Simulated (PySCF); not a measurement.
Gas-phase reaction: 2 SiHCl2 = SiH2 + 3 Cl + SiCl

Energies from PySCF, thermal terms from the rigid-rotor harmonic-oscillator model, ideal gas at 1 bar. † marks an energy on the PBE0/def2-TZVP geometry and frequencies; other levels use their own. MP2 freezes the core. 6-31G* has spherical d functions here. Open shells (unrestricted): SiHCl2 (multiplicity 2), Cl (multiplicity 2), SiCl (multiplicity 2); the rest are closed-shell singlets. Spin-orbit splitting is ignored; it lowers the true energy and changes the entropy of Cl, SiCl. SiHCl2: computed as isolated molecules; such fragments, hydroxides, amides, oligomers or adducts are transient or little studied in the gas. MP2 isn't extrapolated to the basis-set limit.

MP2/def2-TZVPP† gives ΔH°(298 K) = 1127 kJ.

**Question.** What do HF/6-31G*, PBE0/def2-QZVP†, MP2/def2-SVP† give?

**Answer.** HF/6-31G*: 802 kJ; PBE0/def2-QZVP†: 1110 kJ; MP2/def2-SVP†: 1027 kJ. For scale, ΔH°(298 K) is 1127 kJ at this level, 1083 kJ at ωB97M-V/def2-TZVP†, and runs from 802 to 1273 kJ over the 20 levels computed.
